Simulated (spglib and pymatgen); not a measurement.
Simulated powder pattern, Cu Kα, λ = 1.54184 Å (kinematic, ideal powder, no thermal factors, no anomalous dispersion; the 14 strongest lines at most, above 1 %, up to 2θ = 90°):

```json
[
 {"2θ (°)": "25.96", "I/Imax (%)": "63"},
 {"2θ (°)": "26.10", "I/Imax (%)": "16"},
 {"2θ (°)": "28.24", "I/Imax (%)": "25"},
 {"2θ (°)": "37.55", "I/Imax (%)": "55"},
 {"2θ (°)": "38.73", "I/Imax (%)": "100"},
 {"2θ (°)": "38.83", "I/Imax (%)": "36"},
 {"2θ (°)": "42.20", "I/Imax (%)": "27"},
 {"2θ (°)": "45.70", "I/Imax (%)": "30"},
 {"2θ (°)": "45.96", "I/Imax (%)": "27"},
 {"2θ (°)": "60.86", "I/Imax (%)": "14"},
 {"2θ (°)": "61.48", "I/Imax (%)": "19"},
 {"2θ (°)": "63.94", "I/Imax (%)": "16"},
 {"2θ (°)": "64.98", "I/Imax (%)": "18"},
 {"2θ (°)": "75.59", "I/Imax (%)": "21"}
]
```

### Question
Pick the candidate that matches the pattern.
(A) HfBeSi, P6₃/mmc (No. 194), a = b = 3.6934 Å, c = 7.1053 Å, α = β = 90.00°, γ = 120.00°
(B) Fe(SiP)4, P1 (No. 1), a = 4.8685 Å, b = 5.5377 Å, c = 6.0547 Å, α = 85.37°, β = 68.38°, γ = 70.41°
(C) Hf3Fe2Si3, Cmcm (No. 63), a = 3.8538 Å, b = 9.9116 Å, c = 12.8568 Å, α = β = γ = 90.00°
(D) HfFeSi, Pnma (No. 62), a = 6.3195 Å, b = 3.9707 Å, c = 6.8283 Å, α = β = γ = 90.00°

### Answer
D, HfFeSi, Pnma (No. 62), a = 6.3195 Å, b = 3.9707 Å, c = 6.8283 Å, α = β = γ = 90.00°

Other candidates: Hf3Fe2Si3, DFT-relaxed, Materials Project mp-1105701; Fe(SiP)4, DFT-relaxed, Materials Project mp-9198; HfBeSi, DFT-relaxed, Materials Project mp-12571.

Coordinates from mp-1102314 of the Materials Project (computed, not measured). Analysis: spglib and pymatgen, 0.01 Å.
